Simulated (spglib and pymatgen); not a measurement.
**YNiO3 in Pnma**

Space group Pnma (No. 62); a = 5.5063 Å, b = 7.3876 Å, c = 5.1637 Å, α = 90.00°, β = 90.00°, γ = 90.00°

| atom | site | symmetry | x | y | z |
|---|---|---|---|---|---|
| Y | 4c | .m. | 0.0730 | 0.2500 | 0.9810 |
| Ni | 4b | -1 | 0.0000 | 0.0000 | 0.5000 |
| O | 8d | 1 | 0.1969 | 0.5497 | 0.1957 |
| O | 4c | .m. | 0.4721 | 0.2500 | 0.0986 |

Problem. Do the factor-group analysis of the Γ-point phonons.

Solution. Point group mmm, 20 atoms in the primitive cell, 60 modes. Γ = 7Ag + 5B1g + 7B2g + 5B3g + 8Au + 10B1u + 8B2u + 10B3u. Acoustic: B1u + B2u + B3u. IR active: 9B1u + 7B2u + 9B3u. Raman active: 7Ag + 5B1g + 7B2g + 5B3g. Silent: 8Au. (Labels as in phonopy's character tables, standard setting.)

Problem. State what symmetry allows for the dielectric, piezoelectric and elastic tensors.

Solution. 
```
Item                                                                                    Value
------------------------  -------------------------------------------------------------------
Point group                                                                               mmm
Centre of inversion                                                                       yes
Chiral (Sohncke) group                                                                     no
Spontaneous polarisation                                                            forbidden
Dielectric tensor                                       3 independent; non-zero ε11, ε22, ε33
Piezoelectric tensor                                                                 all zero
Elastic tensor            9 independent; non-zero C11, C12, C13, C22, C23, C33, C44, C55, C66
```

(Cartesian frame: a along x, b in the xy plane; Voigt indices.)

The structure is the DFT-relaxed one (GGA, GGA+U or r2SCAN) of Materials Project entry mp-19242. By spglib and pymatgen, symprec 0.01 Å.
